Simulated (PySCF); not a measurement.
Gas-phase reaction: 3 H3SiNH2 + HSiNH2 → 2 SiH2(NH2)2 + Si2H6

Method: PySCF energies plus ideal-gas RRHO corrections (1 bar). † marks an energy on the PBE0/def2-TZVP geometry and frequencies; other levels use their own. 6-31G* has spherical d functions here. All species are closed-shell singlets. B3LYP is the form with VWN-RPA correlation. No R ln 2 is added for the mirror-image form of SiH2(NH2)2. H3SiNH2, HSiNH2, SiH2(NH2)2: computed as isolated molecules; such fragments, hydroxides, amides, oligomers or adducts are transient or little studied in the gas. The harmonic model lacks anharmonicity and excited electronic states, which grow with temperature; levels with a mode under 35 cm⁻¹ are left out. Internal rotation in H3SiNH2, HSiNH2, SiH2(NH2)2, Si2H6 is treated as a harmonic vibration of one conformer, which makes the entropy rough.

| level | ΔE electronic, kJ | ΔH°(298 K), kJ | ΔS°(298 K), J/K | ΔG°(1800 K), kJ |
|---|---|---|---|---|
| B3LYP/6-31G* | -176 | -170 | -184 | 132 |
| HF/6-31G* | -176 | -171 | -190 | 143 |
| M06-2X/def2-TZVP† | -195 | -189 | -185 | 114 |
| PBE/def2-SVP | -190 | -185 | -181 | 110 |
| PBE/def2-TZVP† | -198 | -192 | -185 | 111 |
| LDA/def2-TZVP† | -233 | -228 | -185 | 76 |
ΔH° is lowest at LDA/def2-TZVP† and highest at B3LYP/6-31G*. No reference value is set beside these.
